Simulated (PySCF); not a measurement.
Gas-phase reaction: 6 GaH(CH3)2 = 3 Ga2H6 + 4 C3H6 (cyclic)

Method: PySCF energies plus ideal-gas RRHO corrections (1 bar). † marks an energy on the PBE0/def2-TZVP geometry and frequencies. MP2 freezes the core. All species are closed-shell singlets. Ga: all electrons, no relativistic terms. GaH(CH3)2, Ga2H6: computed as isolated molecules; such fragments, hydroxides, amides, oligomers or adducts are transient or little studied in the gas. MP2 isn't extrapolated to the basis-set limit.

MP2/def2-TZVPP† gives ΔH°(298 K) = 549 kJ.

### Question
What do LDA/def2-TZVP†, ωB97X-V/def2-TZVP†, PBE/def2-TZVP† give?

### Answer
LDA/def2-TZVP†: 387 kJ; ωB97X-V/def2-TZVP†: 480 kJ; PBE/def2-TZVP†: 472 kJ. For scale, ΔH°(298 K) is 549 kJ at this level, 503 kJ at ωB97M-V/def2-TZVP†, and runs from 387 to 549 kJ over the 19 levels computed.
